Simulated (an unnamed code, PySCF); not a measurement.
Isomers of C5H6O: 1 is C1(CCC=C1)=O, 2 is c1(C)ccco1; one conformer of each (the lowest of an xTB search), B3LYP-D3(BJ)/def2-TZVP minima.
Isomer 1 (charge 0, multiplicity 1):
```xyz
12

O      2.35782    -0.76024     0.51223
C      1.26206    -0.32285     0.24813
C      0.93436     1.04173    -0.21523
C     -0.38127     1.16204    -0.40671
C     -1.14321    -0.09975    -0.10289
C     -0.05815    -1.09558     0.33486
H      1.68691     1.80219    -0.36407
H     -0.87951     2.06177    -0.74533
H     -1.69590    -0.43843    -0.98345
H     -1.89078     0.07836     0.67491
H      0.00114    -1.97444    -0.30807
H     -0.19346    -1.45479     1.35562
```
Isomer 2 (charge 0, multiplicity 1):
```xyz
12

C     -1.902     0.184    -0.069
C     -0.428     0.046    -0.016
C      0.410    -1.000     0.207
C      1.745    -0.485     0.127
C      1.624     0.836    -0.140
O      0.306     1.179    -0.230
H     -2.262     0.891     0.683
H     -2.232     0.545    -1.046
H     -2.370    -0.782     0.116
H      0.114    -2.016     0.405
H      2.665    -1.031     0.251
H      2.330     1.633    -0.287
```

No zero-point or thermal terms.

Cores are frozen in the correlated methods.

Codes used: the unnamed code with Gaussian orbitals; PySCF for the dispersion terms. Each number belongs to the level named beside it.

Problem. Give the electronic energy of isomer 2 less that of isomer 1 at the level CAM-B3LYP-D4/def2-TZVPP.

Solution. 0.12 eV
